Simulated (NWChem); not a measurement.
```csv
,SMILES,formula,geometry optimised at
A,F[Si@@H](N)OC,CH6FNOSi,B3LYP/6-31G* (spherical d)
B,C[O][MgH],CH4MgO,B3LYP/6-31G* (spherical d)
C,F/C=C(/Cl)[SiH2]F,C2H3ClF2Si,PBE0/def2-SVP
D,C1CO[SiH2]O1,C2H6O2Si,PBE0/def2-SVP
```

Task: Rank by dipole moment, lowest first, as NWChem gives it at revPBE/6-31G*. Flexible species stand in one conformer each, which need not be the lowest.

Result: B (0.50 D), D (0.99 D), C (1.73 D), A (2.42 D)
